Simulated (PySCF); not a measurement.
Gas-phase reaction: 2 BO ⇌ B2O2

Computed with PySCF (xtb for GFN2) and rigid-rotor harmonic-oscillator thermochemistry at 1 bar. The comparison is the NASA 1993 polynomial table, which mixes measured and estimated data. After a fit of one offset per element over all species, the range-separated, M06-2X, PBE0/def2-QZVP and CCSD(T)/def2-TZVPP enthalpies, where run, lie to one side of the table for BO (+18 kJ/mol): a fault of the table's entry, another state or a shared error of the levels is possible; this was not checked at source. † marks an energy on the PBE0/def2-TZVP geometry and frequencies; other levels use their own. CCSD(T) freezes the core. Open shells (unrestricted): BO (multiplicity 2); the rest are closed-shell singlets. GFN2 has no spin-polarisation term. CCSD(T) isn't extrapolated to the basis-set limit. The table's entry may be an old estimate for BO, B2O2 (not checked at source). Warning, large T1 diagnostic: B2O2 (CCSD(T)/def2-SVP†).

```csv
level,"ΔH°(298 K), kJ"
table,-456.0
BLYP/def2-TZVP†,[?]
CCSD(T)/def2-SVP†,-471.9
GFN2-xTB,[?]
PBE/def2-SVP,[?]
PBE/def2-TZVP†,[?]
r2SCAN/def2-TZVP†,-455.2
ωB97M-V/def2-TZVP†,-499.3
```

Q: Complete the blanks.

A: 
- BLYP/def2-TZVP†, ΔH°(298 K), kJ: -475.2
- GFN2-xTB, ΔH°(298 K), kJ: -490.7
- PBE/def2-SVP, ΔH°(298 K), kJ: -492.3
- PBE/def2-TZVP†, ΔH°(298 K), kJ: -480.6
